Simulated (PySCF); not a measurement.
Gas-phase reaction: 2 InCl2 = InCl + InCl3

Computed with PySCF (xtb for GFN2) and rigid-rotor harmonic-oscillator thermochemistry at 1 bar. † marks an energy on the PBE0/def2-TZVP geometry and frequencies; other levels use their own. CCSD(T) freezes the core. Open shells (unrestricted): InCl2 (multiplicity 2); the rest are closed-shell singlets. GFN2 has no spin-polarisation term. B3LYP is the form with VWN-RPA correlation. In: scalar-relativistic def2 core potential, no spin-orbit coupling. InCl2: computed as isolated molecules; such fragments, hydroxides, amides, oligomers or adducts are transient or little studied in the gas. CCSD(T) isn't extrapolated to the basis-set limit.

r2SCAN/def2-TZVP† gives ΔH°(298 K) = -151 kJ.

### Question
What do B3LYP/def2-TZVP†, CCSD(T)/def2-TZVPP†, GFN2-xTB give?

### Answer
B3LYP/def2-TZVP†: -163 kJ; CCSD(T)/def2-TZVPP†: -183 kJ; GFN2-xTB: -141 kJ. For scale, ΔH°(298 K) is -151 kJ at this level, -178 kJ at ωB97M-V/def2-TZVP†, and runs from -196 to -124 kJ over the 18 levels computed.
